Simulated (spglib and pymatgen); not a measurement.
# Mo5As4 structure problem

A powder of Mo$_{5}$As$_{4}$ is tetragonal.

Simulated powder pattern, Cu Kα, λ = 1.54184 Å (kinematic, ideal powder, no thermal factors, no anomalous dispersion; the 18 strongest lines at most, above 1 %, up to 2θ = 90°):

```csv
2θ (°),I/Imax (%)
13.00,38
26.18,8.5
34.28,56
39.19,100
39.72,24
41.97,60
43.64,26
47.75,39
48.20,12
55.83,19
58.77,9.5
60.85,13
68.61,14
68.97,8.8
72.23,23
77.83,21
83.79,12
87.21,10.0
```

### Question
Index the lines and give the lattice centring and cell parameters.

### Answer
Centring I, a = 9.628 Å, b = 9.628 Å, c = 3.294 Å, α = 90.00°, β = 90.00°, γ = 90.00°. Lines: 13.00° (110), 26.18° (220), 34.28° (121)+(211), 39.19° (301), 39.72° (330), 41.97° (420)+(240), 43.64° (231)+(321), 47.75° (141)+(411), 48.20° (150)+(510), 55.83° (002), 58.77° (251)+(521), 60.85° (260)+(620), 68.61° (451)+(541), 68.97° (170)+(550), 72.23° (422)+(242), 77.83° (721)+(271), 83.79° (561)+(651), 87.21° (262)+(622). The structure behind the pattern has space group I4/m (No. 87); the lines alone need not fix it.

Coordinates from mp-1743 of the Materials Project (computed, not measured). Worked out with spglib and pymatgen to 0.01 Å.
